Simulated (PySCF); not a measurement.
Gas-phase reaction: ZrCl2(OH)2 + 2 ClO = ZrCl4 + 2 HO2

Method: PySCF energies plus ideal-gas RRHO corrections (1 bar). † marks an energy on the PBE0/def2-TZVP geometry and frequencies; other levels use their own. Open shells (unrestricted): ClO (multiplicity 2), HO2 (multiplicity 2); the rest are closed-shell singlets. Spin-orbit splitting is ignored; it lowers the true energy and changes the entropy of ClO. B3LYP is the form with VWN-RPA correlation. Zr: scalar-relativistic def2 core potential, no spin-orbit coupling. ZrCl2(OH)2: computed as isolated molecules; such fragments, hydroxides, amides, oligomers or adducts are transient or little studied in the gas.

| level | ΔH°(298 K), kJ |
|---|---|
| B3LYP/def2-TZVP† | ___ |
| BLYP/def2-TZVP† | ___ |
| M06-2X/def2-TZVP† | 69 |
| PBE/def2-SVP | 6 |
| PBE/def2-TZVP† | 63 |
| PBE0/def2-SVP† | -3 |
| LDA/def2-TZVP† | ___ |
| ωB97M-V/def2-TZVP† | ___ |
| ωB97X-V/def2-TZVP† | 61 |

Problem. Fill in the missing entries.

Solution. 
- B3LYP/def2-TZVP†, ΔH°(298 K), kJ: 75
- BLYP/def2-TZVP†, ΔH°(298 K), kJ: 80
- LDA/def2-TZVP†, ΔH°(298 K), kJ: 78
- ωB97M-V/def2-TZVP†, ΔH°(298 K), kJ: 70
